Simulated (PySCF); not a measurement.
Gas-phase reaction: Cl2 + 3 GeH2 ⇌ 2 GeHCl + GeH4

Energies from PySCF, thermal terms from the rigid-rotor harmonic-oscillator model, ideal gas at 1 bar. † marks an energy on the PBE0/def2-TZVP geometry and frequencies; other levels use their own. CCSD(T) freezes the core. 6-31G* has spherical d functions here. All species are closed-shell singlets. B3LYP is the form with VWN-RPA correlation. Ge: all electrons, no relativistic terms. GeH2, GeHCl: computed as isolated molecules; such fragments, hydroxides, amides, oligomers or adducts are transient or little studied in the gas. CCSD(T) isn't extrapolated to the basis-set limit; its ΔH°(298 K) is -572.0 kJ in def2-SVP and -578.0 kJ in def2-TZVPP. The harmonic model lacks anharmonicity and excited electronic states, which grow with temperature; levels with a mode under 35 cm⁻¹ are left out.

```
level              ΔE electronic, kJ  ΔH°(298 K), kJ  ΔS°(298 K), J/K  ΔG°(1800 K), kJ
-----------------  -----------------  --------------  ---------------  ---------------
B3LYP/def2-TZVP†                -575            -557             -138             -312
CCSD(T)/def2-SVP†               -590            -572             -138             -326
HF/6-31G*                       -590            -571             -138             -323
M06-2X/def2-TZVP†               -596            -578             -138             -333
PBE/def2-SVP                    -605            -588             -138             -341
```
ΔH° is lowest at PBE/def2-SVP and highest at B3LYP/def2-TZVP†. No reference value is set beside these.
